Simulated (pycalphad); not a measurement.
## Phase fractions of Fe-8.6Ti (at.%)

Computed with pycalphad from the COST 507 light-alloy database (1999), at 1 atm. The database dates from 1999; later assessments differ in places, in temperatures and in the compounds included. Amounts are mole fractions of atoms. Kinetics are ignored, which matters at the lower temperatures.

```tsv
T (K)	LIQUID	BCC_A2	LAVES_C14
1710	1.000	-	-
1630	0.440	0.560	-
1550	-	1.000	-
1470	-	0.977	0.023
1390	-	0.914	0.086
1310	-	0.866	0.134
1230	-	0.829	0.171
1150	-	0.800	0.200
1070	-	0.777	0.223
990	-	0.759	0.241
910	-	0.750	0.250
830	-	0.747	0.253
750	-	0.746	0.254
670	-	0.745	0.255
590	-	0.744	0.256
510	-	0.743	0.257
```

Database names, with the compositions (at.%) that they take in these runs: LAVES_C14: Fe 67-73 Ti 27-33. BCC_A2 is bcc.
